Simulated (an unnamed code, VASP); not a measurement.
# Cross-check of C between VASP and the unnamed code

Wanted: the spread between two codes on one cell, functional and k mesh. The cell is taken from a series of VASP runs on this material, whose earlier steps may have relaxed, scaled or displaced it; both programs get it as it stands.

Main program and level: unnamed code; plane waves, with VASP 6.6.1 beside it; zone-centre phonons at PBEsol with D3(BJ).

### 1. The structure

The structure is cubic, space group Fd-3m (No. 227). The conventional cell has a = 3.547 Å, b = 3.547 Å, c = 3.547 Å, α = 90.00°, β = 90.00°, γ = 90.00°. Nearest to C lie 4 C at 1.54 Å.

### 2. The unnamed code: zone-centre phonons, PBEsol with D3(BJ)

The unnamed code runs on its default PAW (the set named soft_2) files.

Second derivatives magnify differences that forces hide, and they need a tight electronic threshold.

Contents of input.yaml:

```yaml
crystal:
  lattice:
    - [0.0, 1.7733808541, 1.7733808541]
    - [1.7733808541, 0.0, 1.7733808541]
    - [1.7733808541, 1.7733808541, 0.0]
  atoms:
    - { symbol: C, position: [0.0, 0.0, 0.0] }
    - { symbol: C, position: [0.25, 0.25, 0.25] }
hamiltonian:
  xc: pbesol
  pseudopotentials: { kind: paw }
  dispersion: d3bj
kpoints:
  mp_grid: { grid: [14, 14, 14] }
scf:
  occupations: { method: gaussian, width: 0.03 }
phonons:
  method: dfpt
  qpoints: [[0, 0, 0]]
```

Started as:

```
$ dft run input.yaml --threads 4 --pin off --max-ram 9216MiB --backend cpu --events-out ev --progress --plain --runs-dir out
```

Numbers of over 12 decimals in the logs are rounded to 6 here.

Log:

```text
zone centre: on kpoints.mp_grid the ground state, and the responses unless they are solved on pairs of k-points, stand on 244 of the mesh's 2744 k-points, reduced under 8 symmetry operations, with k and −k counted as one. Each operation leaves every solved displacement unchanged or reverses it
Engine: dft, x86_64-unknown-linux-gnu
Pseudopotentials: kind: paw
Pseudopotential: C, paw, valence charge 4, recommended cutoff 420 eV (normal), C.paw
Functional definition: PBEsol
  exchange = pbesol_x
  correlation = pbesol_c
Crystal: 2 atoms, lattice volume = 11.154 Å³
Basis set: ecut = 420 eV, 229 PW (Γ), exchange–correlation on 40×40×40 points (8 copies of the dense FFT grid, shifted against one another)
Bands: 8, of which v1, the nominal top of the filled ones, is band 4 counted from 1 (3 counted from 0)
Symmetry: 48 space group operations
k-points: 244 of 2744 (irreducible under 8 space group operations, time reversal used)
Non-local potential: C, projectors of the file, l = 0: 2, l = 1: 2, l = 2: 1
PAW form: soft (Blöchl's): semilocal exchange-correlation on the pseudo side does not see the compensation charge
PAW frozen core: C, regenerated for the run's functional, and the local potential with it (the file was generated under x = pbe(κ = 0.804, μ = 0.219515), c = pbe(β = 0.066725))
PAW one-centre angular grid: C, 110 points (default); XC on 64 Gauss nodes
Initial density: superposition of atomic densities (neutral atoms: chi_scale 0, normalization atom), corrected by the library's trained network
Initial wavefunctions: pseudopotential atomic-orbital guess
Functional: x = pbesol(κ = 0.804, μ = 0.123457), c = pbesol(β = 0.046)
SCF iter   1: F=—  HF=-493.600068 eV  |F-HF|=—  |Δ(HF+E_count)|=         —  Δρ=5.95e-3  dr2=3.16e-3  ethr=1.77e-3  ⟨swp⟩=5.0  Hψ=12811  notcnv=0
preconditioner: auto → none  [insulator: Δε(μ)=4.022 eV  Ē_g=19.827 eV  σ=0.030 eV  W_gap=1.00  n_scr=0 (ndim 8)  ℏωp=31.4 eV  f_vac=0.000  D(μ)=0.00/eV (n_scr^D=0)  ε∞_Penn≈3.5]
SCF iter   2: F=—  HF=-493.599232 eV  |F-HF|=—  |Δ(HF+E_count)|=   8.36e-4  Δρ=2.37e-3  dr2=4.99e-4  ethr=3.94e-5  ⟨swp⟩=1.5  Hψ=4131  notcnv=0
SCF iter   3: F=—  HF=-493.599129 eV  |F-HF|=—  |Δ(HF+E_count)|=   1.03e-4  Δρ=2.17e-4  dr2=2.60e-6  ethr=6.23e-6  ⟨swp⟩=2.0  Hψ=2928  notcnv=0
SCF iter   4: F=—  HF=-493.599131 eV  |F-HF|=—  |Δ(HF+E_count)|=   2.28e-6  Δρ=3.57e-5  dr2=8.93e-8  ethr=3.25e-8  ⟨swp⟩=2.0  Hψ=2928  notcnv=0
SCF iter   5: F=—  HF=-493.599131 eV  |F-HF|=—  |Δ(HF+E_count)|=   4.66e-7  Δρ=3.72e-6  dr2=6.30e-10  ethr=1.12e-9  ⟨swp⟩=2.1  Hψ=2953  notcnv=0
SCF iter   6: F=-493.599131 eV  HF=-493.599131 eV  |F-HF|=1.71e-13  |Δ(HF+E_count)|=  1.30e-10  Δρ=4.03e-8  dr2=3.52e-14  ethr=1.00e-12  ⟨swp⟩=3.9  Hψ=8459  notcnv=0
SCF 1 converged in 6 iterations: F = -493.599131 eV  dr2 = 3.52e-14
  greatest PAW one-centre occupation: 0.644 electrons in one spin orbital (limit 2), on the C atom at site 1 (counted from 0), in its partial waves of l = 0
DFPT response loops at Γ: preconditioner auto → none (the input reference at scf.mixing.eps_inf says where Resta's filter doesn't serve); β = 0.50; Broyden in place of MSR1
SCF converged after 6 iterations
Free energy (F): -493.599131 eV
Harris-Foulkes:  -493.599131 eV  (|F-HF|=1.71e-13)
Internal energy: -493.599131 eV  (E = F + TS)
E sigma→0 (E₀):  -493.599131 eV
Fermi energy:    15.620136 eV
--- Per-component energies (eV) ---
  E_band       = 35.891612
  E_kinetic    = 185.092988
  E_local      = -120.422084  (includes V_loc(G=0)·N_el)
  E_nonlocal   = 53.587370
  E_hartree    = 26.077492
  E_xc         = -97.028636
  E_vxc        = -120.837096  (∫ρ·V_xc dr)
  E_paw        = -190.763372  (= ΣΔE_a)
  E_vpaw       = -13.684566  (= ΣTr[D̂ρ^β])
  E_aug_tail   = 0.000017  (compensation charges beyond the density's cutoff)
  E_ewald      = -349.921369
  E_disp       = -0.263738  (pairwise vdW)
  E_core_change = 0.042201  (= ΣΔE_core)
  E_smearing   = -0.000000  (= −TS)
  E_closure    = -0.000000  (closes the sum)
  Σ components = -493.599131   (vs F -493.599131, Δ=0.00e0)
--- Band table (eV; the first three rows and the last of 244) ---
  k-point 0: bands = ["-8.1537", "13.5952", "13.5952", "13.5952", "19.1822", "19.1822", "19.1822", "27.2920"]
  k-point 1: bands = ["-8.0103", "12.6419", "13.3466", "13.3466", "19.5100", "19.5100", "19.7582", "27.3980"]
  k-point 2: bands = ["-7.5817", "10.5619", "12.7647", "12.7647", "20.2705", "20.2705", "20.7537", "27.7036"]
  k-point 243: bands = ["1.4862", "1.4862", "5.1434", "5.1434", "23.4006", "23.4006", "26.7969", "26.7969"]
--- Phonons (Γ-DFPT): 1 representative perturbation + reference, on 244 of 2744 k-points (Σ response iterations 3) ---
  k mesh reduced under 8 symmetry operations, with k and −k counted as one. Each operation leaves every solved displacement unchanged or reverses it
  ASR residual: 5.489e-7 → 0.000e0 eV/Å²; symmetrization residual: 4.263e-14 eV/Å²
  pairwise dispersion correction: d3bj (s6 = 1.0, s8 = 2.9491, a1 = 0.4466, a2_bohr = 6.1742), with the weights of each atom's references fixed at the reference crystal's, and the forces and stress that the weights' published response gives there kept as a pressure on the atom's counted neighbours (hamiltonian.dispersion)
  ASR residual per site (eV/Å²): 5.49e-7 5.49e-7
  Γ frequencies (cm⁻¹): 0.00 0.00 0.00 1314.04 1314.04 1314.04
  non-analytic LO–TO correction: not included (Born effective charges unavailable; polar crystals: no LO–TO splitting at Γ)
--- Phonons (arbitrary-q DFPT): 1 explicit q-point ---
  q = [0, 0, 0] (of the zone-centre solve; hermiticity 7.45e-16, symmetrization 1.12e-15): -0.00 -0.00 -0.00 1314.04 1314.04 1314.04
  sum rule: each row above includes the acoustic sum rule's correction from the zone centre's row sums; it moved no ω² by more than (0.11 cm⁻¹)²
```

Run time: 0.9 s. Hardware: 4 threads of Intel Xeon 6975P-C (Granite Rapids), shared host; peak memory 0.41 GiB.

Reading the cycles: dr2 is the Hartree energy of the density residual (eV), the measure of convergence; HF is the Harris–Foulkes estimate of the energy, which meets the free energy F at convergence.

### 3. VASP: zone-centre phonons, PBEsol with D3(BJ)

The same cell, functional, mesh and smearing now go to VASP, with its own data sets and cutoff.

Lines of VASP's logs that name or quote its potential files are left out.

Contents of INCAR:

```
SYSTEM = C
PREC = Accurate
ENCUT = 520
EDIFF = 1E-08
NELM = 100
ISMEAR = 0
SIGMA = 0.03
LREAL = .FALSE.
ALGO = Normal
GGA = PS
IVDW = 12
NBANDS = 10
LORBIT = 11
LWAVE = .FALSE.
LCHARG = .FALSE.
KPAR = 2
IBRION = 6
NFREE = 2
POTIM = 0.015
NSW = 1
ISIF = 2
```

Contents of POSCAR:

```
C
1.0
    0.0000000000      1.7733808541      1.7733808541
    1.7733808541      0.0000000000      1.7733808541
    1.7733808541      1.7733808541      0.0000000000
C
2
Direct
    0.0000000000      0.0000000000      0.0000000000
    0.2500000000      0.2500000000      0.2500000000
```

Contents of KPOINTS:

```
Automatic mesh
0
Gamma
14 14 14
0 0 0
```

PAW data sets: C (PBE family, release 64).

Started as:

```
$ mpirun -np 2 vasp_std
```

Log:

```text
[banner, memory and clock lines left out]
running    2 mpi-ranks, on    1 nodes
 distrk:  each k-point on    1 cores,    2 groups
 distr:  one band on    1 cores,    1 groups

 POSCAR found type information on POSCAR C
 POSCAR found :  1 types and       2 ions
|                                                                             |
|               ----> ADVICE to this user running VASP <----                  |
|                                                                             |
|     You enforced a specific xc type in the INCAR file but a different       |
|     [... a line on the potential file left out ...]
|     I HOPE YOU KNOW WHAT YOU ARE DOING!                                     |
|                                                                             |

 LDA part: xc-table for (Slater+PW92), standard interpolation
 POSCAR, INCAR and KPOINTS ok, starting setup
 FFT: planning ... GRIDC
 FFT: planning ... GRID_SOFT
 FFT: planning ... GRID
 WAVECAR not read
 entering main loop
       N       E                     dE             d eps       ncg     rms          rms(c)
DAV:   1     0.478511411801E+00    0.47851E+00   -0.48530E+03  2130   0.787E+02
DAV:   2    -0.195478534881E+02   -0.20026E+02   -0.19149E+02  2810   0.127E+02
DAV:   3    -0.199443895396E+02   -0.39654E+00   -0.39537E+00  2442   0.146E+01
DAV:   4    -0.199451745807E+02   -0.78504E-03   -0.78500E-03  2286   0.759E-01
DAV:   5    -0.199451754857E+02   -0.90494E-06   -0.90465E-06  2368   0.250E-02    0.572E+00
DAV:   6    -0.194280015619E+02    0.51717E+00   -0.28487E-01  2164   0.394E+00    0.337E+00
DAV:   7    -0.192480545229E+02    0.17995E+00   -0.33714E-01  2252   0.433E+00    0.716E-01
DAV:   8    -0.192485758120E+02   -0.52129E-03   -0.69131E-03  2198   0.710E-01    0.287E-02
DAV:   9    -0.192485910290E+02   -0.15217E-04   -0.15344E-05  2546   0.376E-02    0.207E-02
DAV:  10    -0.192485986615E+02   -0.76324E-05   -0.32795E-06  2218   0.174E-02    0.420E-03
DAV:  11    -0.192485985239E+02    0.13761E-06   -0.68113E-08  2628   0.247E-03    0.458E-04
DAV:  12    -0.192485985095E+02    0.14358E-07   -0.24626E-09  1384   0.544E-04    0.854E-05
DAV:  13    -0.192485985104E+02   -0.90296E-09   -0.20983E-10  1118   0.129E-04
   1 F= -.19512274E+02 E0= -.19512274E+02  d E =-.302361E-16
 Found     1 degrees of freedom:
 Finite differences POTIM= 0.01500 DOF=   1
 bond charge predicted
       N       E                     dE             d eps       ncg     rms          rms(c)
DAV:   1    -0.192443572122E+02    0.42413E-02   -0.51390E-01  8564   0.575E+00    0.127E-01
DAV:   2    -0.192443957303E+02   -0.38518E-04   -0.27385E-03  9866   0.504E-01    0.747E-02
DAV:   3    -0.192442805033E+02    0.11523E-03   -0.26451E-04  9582   0.127E-01    0.827E-03
DAV:   4    -0.192442797317E+02    0.77157E-06   -0.11429E-05  9650   0.319E-02    0.503E-03
DAV:   5    -0.192442788397E+02    0.89203E-06   -0.21708E-06  9220   0.106E-02    0.371E-04
DAV:   6    -0.192442788468E+02   -0.71299E-08   -0.99455E-08  9552   0.278E-03
   2 F= -.19507955E+02 E0= -.19507955E+02  d E =-.718164E-41
 Finite differences progress:
  Degree of freedom:   1/  1
  Displacement:        1/  2
  Total:               1/  2
 bond charge predicted
       N       E                     dE             d eps       ncg     rms          rms(c)
DAV:   1    -0.192450732801E+02   -0.79444E-03   -0.12319E+00  8634   0.834E+00    0.252E-01
DAV:   2    -0.192447412752E+02    0.33200E-03   -0.64037E-03  9636   0.734E-01    0.148E-01
DAV:   3    -0.192442857577E+02    0.45552E-03   -0.10843E-03  9486   0.256E-01    0.163E-02
DAV:   4    -0.192442819127E+02    0.38450E-05   -0.45283E-05  9642   0.628E-02    0.975E-03
DAV:   5    -0.192442788323E+02    0.30805E-05   -0.77573E-06  9308   0.200E-02    0.846E-04
DAV:   6    -0.192442788607E+02   -0.28439E-07   -0.34929E-07  9662   0.523E-03    0.417E-04
DAV:   7    -0.192442788577E+02    0.29617E-08   -0.64945E-09  5684   0.608E-04
   3 F= -.19507955E+02 E0= -.19507955E+02  d E =-.726850E-41
 Finite differences progress:
  Degree of freedom:   1/  1
  Displacement:        2/  2
  Total:               2/  2
```

Hardware: 2 MPI ranks of Intel Xeon Platinum 8488C (Sapphire Rapids), shared host.

From OUTCAR (step 3):

```text
ion  position               nearest neighbor table
   1  0.000  0.000  0.000-   2 1.54   2 1.54   2 1.54   2 1.54
   2  0.250  0.250  0.250-   1 1.54   1 1.54   1 1.54   1 1.54

  LATTYP: Found a face centered cubic cell.
 ALAT       =     3.5467617082

 Subroutine GETGRP returns: Found 48 space group operations
 (whereof 24 operations were pure point group operations)

The static configuration has the point symmetry T_d .
 The point group associated with its full space group is O_h .

 Found    104 irreducible k-points:

   k-points           NKPTS =    104   k-points in BZ     NKDIM =    104   number of bands    NBANDS=     10

   dimension x,y,z NGX =    20 NGY =   20 NGZ =   20
   dimension x,y,z NGXF=    40 NGYF=   40 NGZF=   40

   ENCUT  =  520.0 eV  38.22 Ry    6.18 a.u.   4.66  4.66  4.66*2*pi/ulx,y,z

   NELECT =       8.0000    total number of electrons

 k-points in reciprocal lattice and weights: Automatic mesh
   0.00000000  0.00000000  0.00000000       0.000
   0.07142857  0.00000000  0.00000000       0.003
   0.14285714  0.00000000  0.00000000       0.003
   0.21428571  0.00000000  0.00000000       0.003
   0.28571429  0.00000000  0.00000000       0.003
   0.35714286  0.00000000  0.00000000       0.003
   0.42857143  0.00000000  0.00000000       0.003
   0.50000000  0.00000000  0.00000000       0.001
   0.07142857  0.07142857  0.00000000       0.002
[...]
-0.28571429  0.42857143  0.21428571       0.009
  -0.28571429  0.50000000  0.21428571       0.004

 Edisp (eV)   -0.26368

 average (electrostatic) potential at core
       1 -45.2390       2 -45.2390

 E-fermi :  10.4605

 k-point     1 :       0.0000    0.0000    0.0000
  band No.  band energies     occupation
      1     -11.7956      2.00000
      2       9.7216      2.00000
      3       9.9578      2.00000
      4      10.1876      2.00000
      5      15.3361      0.00000
      6      15.5360      0.00000
      7      15.7469      0.00000
      8      23.7083      0.00000
      9      29.1287      0.00000
    ...

 k-point     2 :       0.0714    0.0000    0.0000
  band No.  band energies     occupation
      1     -11.6521      2.00000
      2       9.1068      2.00000
      3       9.4877      2.00000
      4       9.8003      2.00000
      5      15.7484      0.00000
      6      16.0539      0.00000
      7      16.0607      0.00000
      8      23.8090      0.00000
      9      29.3799      0.00000
    ...

 k-point     3 :       0.1429    0.0000    0.0000
  band No.  band energies     occupation
      1     -11.2232      2.00000
      2       6.9989      2.00000
      3       8.9361      2.00000
      4       9.2133      2.00000
      5      16.4989      0.00000
      6      16.8033      0.00000
      7      17.0789      0.00000
      8      24.0989      0.00000
      9      29.9682      0.00000
    ...

 Edisp (eV)   -0.26368

  Total       0.00236     0.00697     0.00697     0.00000    -0.06833     0.00000
  in kB       0.33850     1.00177     1.00177     0.00000    -9.81522     0.00000
  external pressure =        0.78 kB  Pullay stress =        0.00 kB

  energy-cutoff  :      520.00
  volume of cell :       11.15
      direct lattice vectors                 reciprocal lattice vectors
     0.000000000  1.773380854  1.773380854    -0.281947332  0.281947332  0.281947332
     1.773380854  0.000000000  1.773380854     0.281947332 -0.281947332  0.281947332
     1.773380854  1.773380854  0.000000000     0.281947332  0.281947332 -0.281947332

 POSITION                                       TOTAL-FORCE (eV/Angst)
 -----------------------------------------------------------------------------------
     -0.01500      0.00000      0.00000         0.575808     -0.000000     -0.000000
      0.88669      0.88669      0.88669        -0.575808      0.000000      0.000000
 -----------------------------------------------------------------------------------
    total drift:                                0.000008     -0.000000     -0.000000

  FREE ENERGIE OF THE ION-ELECTRON SYSTEM (eV)
  ---------------------------------------------------
  free  energy   TOTEN  =       -19.5079545627 eV

  energy  without entropy=      -19.5079545627  energy(sigma->0) =      -19.50795456

 Eigenvectors and eigenvalues of the dynamical matrix
 ----------------------------------------------------

   1 f  =   39.525645 THz   248.346952 2PiTHz 1318.433599 cm-1   163.464859 meV
             X         Y         Z           dx          dy          dz
      0.000000  0.000000  0.000000     0.000000   -0.707107    0.000000
      0.886690  0.886690  0.886690     0.000000    0.707107    0.000000

   2 f  =   39.525645 THz   248.346952 2PiTHz 1318.433599 cm-1   163.464859 meV
             X         Y         Z           dx          dy          dz
      0.000000  0.000000  0.000000    -0.707107    0.000000    0.000000
      0.886690  0.886690  0.886690     0.707107    0.000000    0.000000

   3 f  =   39.525645 THz   248.346952 2PiTHz 1318.433599 cm-1   163.464859 meV
             X         Y         Z           dx          dy          dz
      0.000000  0.000000  0.000000     0.000000    0.000000   -0.707107
      0.886690  0.886690  0.886690     0.000000    0.000000    0.707107

   4 f  =    0.000000 THz     0.000000 2PiTHz    0.000000 cm-1     0.000000 meV
             X         Y         Z           dx          dy          dz
      0.000000  0.000000  0.000000     0.707107    0.000000    0.000000
      0.886690  0.886690  0.886690     0.707107    0.000000    0.000000

   5 f  =    0.000000 THz     0.000000 2PiTHz    0.000000 cm-1     0.000000 meV
             X         Y         Z           dx          dy          dz
      0.000000  0.000000  0.000000     0.000000    0.707107    0.000000
      0.886690  0.886690  0.886690     0.000000    0.707107    0.000000

   6 f  =    0.000000 THz     0.000000 2PiTHz    0.000000 cm-1     0.000000 meV
             X         Y         Z           dx          dy          dz
      0.000000  0.000000  0.000000     0.000000    0.000000    0.707107
      0.886690  0.886690  0.886690     0.000000    0.000000    0.707107

 ELASTIC MODULI CONTR FROM IONIC RELAXATION (kBar)
 Direction    XX          YY          ZZ          XY          YZ          ZX
 --------------------------------------------------------------------------------
 XX           0.0000      0.0000      0.0000      0.0000      0.0000      0.0000
 YY           0.0000      0.0000      0.0000      0.0000      0.0000      0.0000
 ZZ           0.0000      0.0000      0.0000      0.0000      0.0000      0.0000
 XY           0.0000      0.0000      0.0000    -77.7759      0.0000      0.0000
 YZ           0.0000      0.0000      0.0000      0.0000    -77.7759      0.0000
 ZX           0.0000      0.0000      0.0000      0.0000      0.0000    -77.7759
 --------------------------------------------------------------------------------

 total charge
# of ion       s       p       d       tot
------------------------------------------
    1        0.826   1.760   0.000   2.587
    2        0.826   1.760   0.000   2.587
--------------------------------------------------
tot          1.653   3.521   0.000   5.173

[... 3 further parts left out ...]
```

The last energy, forces, stress and levels in OUTCAR belong to the last displaced cell, not to the cell of POSCAR.

### 4. Comparison

Known differences besides the potentials themselves: the cutoff is 420 eV in the unnamed code and 520 eV in VASP; the unnamed code makes its cores anew for this functional, VASP keeps those of its PBE data sets; VASP leaves aspherical gradient terms in its spheres out (LASPH is not set), the unnamed code keeps them; the unnamed code takes the dispersion share of the force constants at frozen C6 weights, VASP differentiates the full forces; VASP uses finite displacements, the unnamed code perturbation theory. Total energies have different zeros and are not compared.

The two programs side by side:

```csv
quantity,unnamed code,VASP,difference
optical mode 1 to 3 (cm⁻¹),1314.0,1318.4,-0.33 %
```

Modes are paired by rising frequency and degeneracy, not by their patterns, so a pair may still set unlike modes beside each other.

### 5. What came out

- r.m.s. difference of the optical zone-centre modes, each program's sorted by frequency (zone-centre phonons, PBEsol with D3(BJ)): 4.4 cm⁻¹

What this shows: The r.m.s. difference of the optical zone-centre modes, each program's sorted by frequency is 4.4 cm⁻¹ (zone-centre phonons, PBEsol with D3(BJ)). How closely two codes agree says nothing of how well the functional describes the real material.

[Lines on the potential files, build, host, timing and source positions are cut from VASP's logs without a mark.]

[Logs are printed without paths, hosts, clocks, repeated set-up lines and the standing remarks that a program may print on its own settings, such as how far it seeks lower states.]

[Hosts, paths, dates, database ids (printed as entryN), source tags and the programs' standing remarks are cut or masked in the printed files.]
